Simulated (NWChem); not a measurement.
All runs are NWChem calculations. System: tetraantimony (Sb4), charge 0, spin multiplicity 1, at a geometry optimised with PBE0/def2-SVP with def2 effective core potentials on Sb. Level: MP2/def2-TZVP with def2 effective core potentials on Sb, 16 core orbitals frozen.

Job file:

```
start mol
memory heap 200 mb stack 900 mb global 1100 mb
geometry units angstroms nocenter noautoz
  Sb     0.000000    -1.415263    -1.000742
  Sb     0.000000     1.415263    -1.000742
  Sb    -1.415264     0.000000     1.000742
  Sb     1.415264     0.000000     1.000742
  symmetry group C2v
end
basis spherical
  * library def2-tzvp
end
ecp
  Sb library def2-ecp
end
scf
  rhf
  nopen 0
  maxiter 100
  thresh 1e-7
  semidirect memsize 60000000 filesize 0
end
mp2
  freeze core 16
end
task mp2 energy
```

Output (cleaned and shortened):

```
             Northwest Computational Chemistry Package (NWChem) 7.3.0
             --------------------------------------------------------

                                NWChem Input Module
                                -------------------

 Scaling coordinates for geometry "geometry" by  1.889725989
 (inverse scale =  0.529177249)

 Turning off AUTOSYM since
 SYMMETRY directive was detected!

                             Geometry "geometry" -> ""
                             -------------------------

 Output coordinates in angstroms (scale by  1.889725989 to convert to a.u.)

  No.       Tag          Charge          X              Y              Z
 ---- ---------------- ---------- -------------- -------------- --------------
    1 Sb                  51.0000     0.00000000    -1.41526300    -1.00074200
    2 Sb                  51.0000     0.00000000     1.41526300    -1.00074200
    3 Sb                  51.0000    -1.41526400     0.00000000     1.00074200
    4 Sb                  51.0000     1.41526400     0.00000000     1.00074200

 Effective nuclear repulsion energy (a.u.)    2917.5984888120

            Nuclear Dipole moment (a.u.)
            ----------------------------
        X                 Y               Z
 ---------------- ---------------- ----------------
     0.0000000000     0.0000000000     0.0000000000

      Symmetry information
      --------------------

 Group name             C2v
 Group number             16
 Group order               4
 No. of unique centers     2

      Symmetry unique atoms

     1    3


 Summary of "ao basis" -> "" (spherical)
 ------------------------------------------------------------------------------
       Tag                 Description            Shells   Functions and Types
 ---------------- ------------------------------  ------  ---------------------
 *                         def2-tzvp                  on all atoms

 Summary of "ao basis" -> "ao basis" (spherical)
 ------------------------------------------------------------------------------
       Tag                 Description            Shells   Functions and Types
 ---------------- ------------------------------  ------  ---------------------
 Sb                        def2-tzvp                16       50   6s5p3d2f

                                 NWChem SCF Module
                                 -----------------

  ao basis        = "ao basis"
  functions       =   200
  atoms           =     4
  closed shells   =    46
  open shells     =     0
  charge          =   0.00
  wavefunction    = RHF
  use symmetry    = T
  symmetry adapt  = T

 Summary of "ao basis" -> "ao basis" (spherical)
 ------------------------------------------------------------------------------
       Tag                 Description            Shells   Functions and Types
 ---------------- ------------------------------  ------  ---------------------
 Sb                        def2-tzvp                16       50   6s5p3d2f

      Symmetry analysis of basis
      --------------------------

        a1         66
        a2         34
        b1         50
        b2         50

 Forming initial guess at       0.2s

      Superposition of Atomic Density Guess
      -------------------------------------

 Sum of atomic energies:       -1110.53459410

      Non-variational initial energy
      ------------------------------

 Total energy =    -957.668797
 1-e energy   =   -2863.615088
 2-e energy   =    1312.555442
 HOMO         =      -0.223745
 LUMO         =      -0.013878

      Symmetry analysis of molecular orbitals - initial
      -------------------------------------------------

 !! scf_movecs_sym_adapt:    2 vectors were symmetry contaminated

  Symmetry fudging
  Numbering of irreducible representations:

     1 a1          2 a2          3 b1          4 b2

  Orbital symmetries:

     1 a1          2 b2          3 a1          4 b1          5 a1
     6 b2          7 a1          8 b1          9 b1         10 a1
    11 b2         12 a2         13 a1         14 b2         15 a2
    16 b1         17 a1         18 b1         19 a1         20 b2
    21 a2         22 a1         23 b1         24 a1         25 b2
    26 b2         27 a1         28 b1         29 a2         30 b2
    31 b1         32 a2         33 a1         34 b2         35 b1
    36 a2         37 a1         38 b1         39 b2         40 a1
    41 a1         42 b1         43 a1         44 b2         45 a2
    46 a1         47 b1         48 a2         49 b2         50 b1
    51 a1         52 b2         53 a1         54 b1         55 a1
    56 b2

 Starting SCF solution at       3.3s

 ----------------------------------------------
         Quadratically convergent ROHF

 Convergence threshold     :          1.000E-07
 Maximum no. of iterations :          100
 Final Fock-matrix accuracy:          1.000E-09
 ----------------------------------------------

              iter       energy          gnorm     gmax       time
             ----- ------------------- --------- --------- --------
                 1     -957.1603829752  3.61D-01  6.99D-02      3.9
                 2     -957.1791350118  2.08D-02  4.12D-03      6.1
                 3     -957.1792213569  2.36D-04  4.99D-05      8.9
                 4     -957.1792213624  2.01D-08  3.29D-09     13.5

       Final RHF  results
       ------------------

         Total SCF energy =   -957.179221362392
      One-electron energy =  -2864.796180913735
      Two-electron energy =   1314.226109654560
 Nuclear repulsion energy =    593.390849896783

        Time for solution =     10.3s
[...]
  ----- ------------  ---------------      ----- ------------  ---------------
    18      0.237926  1 Sb pz                68     -0.237926  2 Sb pz
   117     -0.236372  3 Sb py               167     -0.236372  4 Sb py
     5     -0.200017  1 Sb s                 55      0.200017  2 Sb s
   111      0.186585  3 Sb py               161      0.186585  4 Sb py
    12     -0.177514  1 Sb pz                62      0.177514  2 Sb pz

 Vector   45  Occ=2.000000D+00  E=-2.884252D-01  Symmetry=a2
              MO Center=  8.0D-15,  1.8D-14,  4.9D-07, r^2= 5.4D+00
   Bfn.  Coefficient  Atom+Function         Bfn.  Coefficient  Atom+Function
  ----- ------------  ---------------      ----- ------------  ---------------
    16      0.259029  1 Sb px                66     -0.259029  2 Sb px
   117      0.259030  3 Sb py               167     -0.259030  4 Sb py
    10     -0.192086  1 Sb px                60      0.192086  2 Sb px
   111     -0.192086  3 Sb py               161      0.192086  4 Sb py
    13      0.157299  1 Sb px                63     -0.157299  2 Sb px

 Vector   46  Occ=2.000000D+00  E=-2.884251D-01  Symmetry=a1
              MO Center=  2.7D-16,  9.8D-17,  2.8D-06, r^2= 5.4D+00
   Bfn.  Coefficient  Atom+Function         Bfn.  Coefficient  Atom+Function
  ----- ------------  ---------------      ----- ------------  ---------------
    18      0.211497  1 Sb pz                68      0.211497  2 Sb pz
   118     -0.211497  3 Sb pz               168     -0.211497  4 Sb pz
    12     -0.156838  1 Sb pz                62     -0.156838  2 Sb pz
   112      0.156838  3 Sb pz               162      0.156838  4 Sb pz

 Vector   47  Occ=0.000000D+00  E= 4.077344D-02  Symmetry=b1
              MO Center= -9.5D-16,  2.7D-13,  4.9D-01, r^2= 8.2D+00
   Bfn.  Coefficient  Atom+Function         Bfn.  Coefficient  Atom+Function
  ----- ------------  ---------------      ----- ------------  ---------------
   121      0.592570  3 Sb pz               171     -0.592570  4 Sb pz
    19     -0.419007  1 Sb px                69     -0.419007  2 Sb px
   119      0.419020  3 Sb px               169      0.419020  4 Sb px
   118      0.216350  3 Sb pz               168     -0.216350  4 Sb pz
   112     -0.181906  3 Sb pz               162      0.181906  4 Sb pz

 Vector   48  Occ=0.000000D+00  E= 4.077354D-02  Symmetry=a2
              MO Center=  2.6D-15, -2.8D-13, -3.7D-07, r^2= 8.5D+00
   Bfn.  Coefficient  Atom+Function         Bfn.  Coefficient  Atom+Function
  ----- ------------  ---------------      ----- ------------  ---------------
    19      0.592573  1 Sb px                69     -0.592573  2 Sb px
   120     -0.592573  3 Sb py               170      0.592573  4 Sb py
    16      0.216351  1 Sb px                66     -0.216351  2 Sb px
   117     -0.216351  3 Sb py               167      0.216351  4 Sb py
    10     -0.181907  1 Sb px                60      0.181907  2 Sb px

 Vector   49  Occ=0.000000D+00  E= 4.077356D-02  Symmetry=b2
              MO Center=  5.6D-12,  1.1D-15, -4.8D-01, r^2= 8.2D+00
   Bfn.  Coefficient  Atom+Function         Bfn.  Coefficient  Atom+Function
  ----- ------------  ---------------      ----- ------------  ---------------
    21      0.592573  1 Sb pz                71     -0.592573  2 Sb pz
    20     -0.419011  1 Sb py                70     -0.419011  2 Sb py
   120      0.419013  3 Sb py               170      0.419013  4 Sb py
    18      0.216352  1 Sb pz                68     -0.216352  2 Sb pz
    12     -0.181907  1 Sb pz                62      0.181907  2 Sb pz

 center of mass
 --------------
 x =   0.00000000 y =   0.00000000 z =   0.00000000

 moments of inertia (a.u.)
 ------------------
        3459.169885604068           0.000000000000           0.000000000000
           0.000000000000        3459.172329793826           0.000000000000
           0.000000000000           0.000000000000        3459.172552614936

  Mulliken analysis of the total density
  --------------------------------------

    Atom       Charge   Shell Charges
 -----------   ------   -------------------------------------------------------
    1 Sb  23    23.00   0.16 -0.66  1.57  0.93  1.03  0.87 -0.46  6.43  0.79  1.67  0.51  9.04  0.95  0.15  0.02  0.00
    2 Sb  23    23.00   0.16 -0.66  1.57  0.93  1.03  0.87 -0.46  6.43  0.79  1.67  0.51  9.04  0.95  0.15  0.02  0.00
    3 Sb  23    23.00   0.16 -0.66  1.57  0.93  1.03  0.87 -0.46  6.43  0.79  1.67  0.51  9.04  0.95  0.15  0.02  0.00
    4 Sb  23    23.00   0.16 -0.66  1.57  0.93  1.03  0.87 -0.46  6.43  0.79  1.67  0.51  9.04  0.95  0.15  0.02  0.00

       Multipole analysis of the density wrt the origin
       ------------------------------------------------

     L   x y z        total         open         nuclear
     -   - - -        -----         ----         -------
     0   0 0 0      0.000000      0.000000     92.000000

     1   1 0 0      0.000000      0.000000      0.000000
     1   0 1 0     -0.000000      0.000000      0.000000
     1   0 0 1     -0.000001      0.000000      0.000000

     2   2 0 0    -76.836802      0.000000    329.026155
     2   1 1 0     -0.000000      0.000000      0.000000
     2   1 0 1      0.000000      0.000000      0.000000
     2   0 2 0    -76.836818      0.000000    329.025690
     2   0 1 1     -0.000000      0.000000      0.000000
     2   0 0 2    -76.836822      0.000000    329.025648

                   NWChem MP2 Semi-direct Energy/Gradient Module
                   ---------------------------------------------

  Basis functions       =    200
  Molecular orbitals    =    200
  Frozen core           =     16
  Frozen virtuals       =      0
  Active alpha occupied =     30
  Active beta occupied  =     30
  Active alpha virtual  =    154
  Active beta virtual   =    154
  Use MO symmetry       = T
  Use skeleton AO sym   = T

  AO/Fock/Back tols     =   1.0D-09  1.0D-09  1.0D-09

 GA uses MA = F    GA memory limited = T

 Available:
  local mem=  1.26D+08
 global mem=  1.44D+08
 local disk=  0.00D+00
  mp2_memr nvloc                   154
  nvloc new                   154
   1 passes of  30:        5242880                     312507                 306939835.
   1 passes of  30: M    126124694           G      144099200           F     120881814.
  mp2_memr nvloc                   154
  nvloc new                   154
   2 passes of  15:        5242880                     197053                 153504091.
   2 passes of  15: M    126124694           G      144099200           F     120881814.
  mp2_memr nvloc                   154
  nvloc new                   154
   3 passes of  10:        5242880                     158569                 102358843.
   3 passes of  10: M    126124694           G      144099200           F     120881814.

 Semi-direct pass number   1 of   3  for RHF alpha+beta  at       13.9s
  vrange nnbf                 19536
  mp2_eaftype                   390  avail_ma_in_mb                  1099
 EAF : mp2_eaftype filesize         390   51179421.
  mp2_eaf for mointskh                    390
Node 0 wrote    240.7 Mb in      0.0 s     Agg I/O rate:  7226.1 Mb/s
 Done moints_semi at       30.2s
  mp2_eaftype                   390  avail_ma_in_mb                   709
 EAF : mp2_eaftype filesize         390   51179421.
  mp2_eaf for kh                   390
 Done maket at       30.7s
 Semi-direct pass number   2 of   3  for RHF alpha+beta  at       30.7s
  vrange nnbf                 19536
  mp2_eaftype                   390  avail_ma_in_mb                   709
 EAF : mp2_eaftype filesize         390   51179421.
  mp2_eaf for mointskh                    390
Node 0 wrote    240.7 Mb in      0.0 s     Agg I/O rate:  5788.2 Mb/s
 Done moints_semi at       46.7s
  mp2_eaftype                   390  avail_ma_in_mb                   709
 EAF : mp2_eaftype filesize         390   51179421.
  mp2_eaf for kh                   390
 Done maket at       47.1s
 Semi-direct pass number   3 of   3  for RHF alpha+beta  at       47.1s
  vrange nnbf                 19536
  mp2_eaftype                   390  avail_ma_in_mb                   709
 EAF : mp2_eaftype filesize         390   51179421.
  mp2_eaf for mointskh                    390
Node 0 wrote    240.7 Mb in      0.0 s     Agg I/O rate:  5648.0 Mb/s
 Done moints_semi at       63.2s
  mp2_eaftype                   390  avail_ma_in_mb                   709
 EAF : mp2_eaftype filesize         390   51179421.
  mp2_eaf for kh                   390
 Done maket at       63.7s
 Done multipass loop at       63.7s

          -------------------------------------------
          SCF energy                -957.179221362392
          Correlation energy          -1.394434260281
          Singlet pairs               -0.636806049993
          Triplet pairs               -0.757628210288
          Total MP2 energy          -958.573655622673
          -------------------------------------------

          ---------------------------------------------------
                    Spin Component Scaled (SCS) MP2
          Same spin pairs                     -0.505085473526
          Same spin scaling factor             0.333333333333
          Opposite spin pairs                 -0.889348786755
          Opposite spin scaling fact.          1.200000000000
          SCS-MP2 correlation energy          -1.235580368615
          Total SCS-MP2 energy              -958.414801731007
          ---------------------------------------------------

 -----------------------
 Performance information
 -----------------------

 Timer overhead =  1.38D-07 seconds/call

               Nr. of calls         CPU time (s)                 Wall time (s)                GFlops
             ---------------    -------------------     ------------------------------   -------------------
Name         Min   Avg   Max    Min     Avg     Max     Min     Avg     Max   Mx/calls   Min     Max     Sum
mp2: moin     3     3     3    48.     48.     48.      48.     48.     48.     16.      0.0     0.0     0.0
mp2: make     3     3     3    1.3     1.3     1.3      1.3     1.3     1.3    0.45      0.0     0.0     0.0
mp2: tota     1     1     1    50.     50.     50.      50.     50.     50.     50.      0.0     0.0     0.0

 The average no. of pstat calls per process was 7.00D+00
 with a timing overhead of 9.67D-07s

 Task  times  cpu:       63.7s     wall:       63.7s

 Total times  cpu:       63.7s     wall:       63.7s
```
